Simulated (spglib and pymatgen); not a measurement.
Space group P6₃/mmc (No. 194); a = b = 4.7443 Å, c = 8.0041 Å, α = β = 90.00°, γ = 120.00°

```csv
atom,site,symmetry,x,y,z
La,2a,-3m.,0.0000,0.0000,0.0000
Zn,2d,-6m2,0.6667,0.3333,0.2500
In,2c,-6m2,0.3333,0.6667,0.2500
```

Which lines does a powder of this crystal give with Fe Kα radiation (λ = 1.93735 Å)?

Simulated powder pattern, Fe Kα, λ = 1.93735 Å (kinematic, ideal powder, no thermal factors, no anomalous dispersion; the 30 strongest lines at most, above 1 %, up to 2θ = 90°):

| 2θ (°) | d (Å) | I/Imax (%) | hkl |
|---|---|---|---|
| 27.27 | 4.109 | 3.8 | (1 0 -1 0) |
| 28.01 | 4.002 | 2.4 | (0002) |
| 30.74 | 3.655 | 5.7 | (1 0 -1 1) |
| 39.50 | 2.867 | 100 | (1 0 -1 2) |
| 48.20 | 2.372 | 58 | (1 1 -2 0) |
| 51.30 | 2.238 | 1.4 | (1 0 -1 3) |
| 56.68 | 2.041 | 2.1 | (1 1 -2 2) |
| 57.91 | 2.001 | 11 | (0004) |
| 64.01 | 1.828 | 25 | (2 0 -2 2) |
| 78.59 | 1.530 | 29 | (1 1 -2 4) |
| 83.99 | 1.448 | 25 | (2 1 -3 2) |

The structure is the DFT-relaxed one (GGA, GGA+U or r2SCAN) of Materials Project entry mp-1018758. By spglib and pymatgen, symprec 0.01 Å.
